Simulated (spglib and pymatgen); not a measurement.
Total pair distribution g(r) of the ideal crystal, all pairs weighted alike, broadened by a Gaussian of σ = 0.08 Å:

```
r (Å) | g(r)
      2.0 |  0.00
      2.1 |  0.04
      2.2 | ### 0.51
      2.3 | ############# 2.11
      2.4 | ################## 2.98
      2.5 | ######## 1.34
      2.6 | #### 0.69
      2.7 | #################### 3.31
      2.8 | ############################## 5.03
      2.9 | ############### 2.46
      3.0 | #### 0.60
      3.1 |  0.06
      3.2 |  0.00
      3.3 |  0.00
      3.4 |  0.00
      3.5 |  0.00
      3.6 |  0.00
      3.7 |  0.00
      3.8 |  0.04
      3.9 | # 0.23
      4.0 | ####### 1.13
      4.1 | ############# 2.25
      4.2 | ########## 1.63
      4.3 | ############ 1.98
      4.4 | ############# 2.18
      4.5 | ##### 0.80
      4.6 | #### 0.62
      4.7 | ############ 1.98
      4.8 | ########### 1.82
      4.9 | ### 0.56
      5.0 | # 0.13
      5.1 | # 0.24
      5.2 | ##### 0.90
      5.3 | ########## 1.67
      5.4 | ######### 1.50
      5.5 | ########## 1.74
      5.6 | ###### 1.02
      5.7 | # 0.17
      5.8 |  0.01
      5.9 |  0.08
      6.0 | ## 0.30
```

Problem. Which structure gives this pair distribution?
(A) Ta9(FeS3)2, P-62m (No. 189), a = b = 10.3832 Å, c = 6.5705 Å, α = β = 90.00°, γ = 120.00°
(B) TaAlCu, Amm2 (No. 38), a = 7.9202 Å, b = 5.0653 Å, c = 8.7632 Å, α = β = γ = 90.00°
(C) Y2Al3Fe, R-3m, hexagonal axes (No. 166), a = b = 5.5387 Å, c = 13.1447 Å, α = β = 90.00°, γ = 120.00°
(D) Ta3AlFe8, P3m1 (No. 156), a = b = 4.7299 Å, c = 7.8365 Å, α = β = 90.00°, γ = 120.00°

Solution. D, Ta3AlFe8, P3m1 (No. 156), a = b = 4.7299 Å, c = 7.8365 Å, α = β = 90.00°, γ = 120.00°

Other candidates: Ta9(FeS3)2, DFT-relaxed, Materials Project mp-3652; Y2Al3Fe, DFT-relaxed, Materials Project mp-1216123; TaAlCu, DFT-relaxed, Materials Project mp-1218074.

Structure: Materials Project mp-1218090, relaxed with DFT. Worked out with spglib and pymatgen to 0.01 Å.
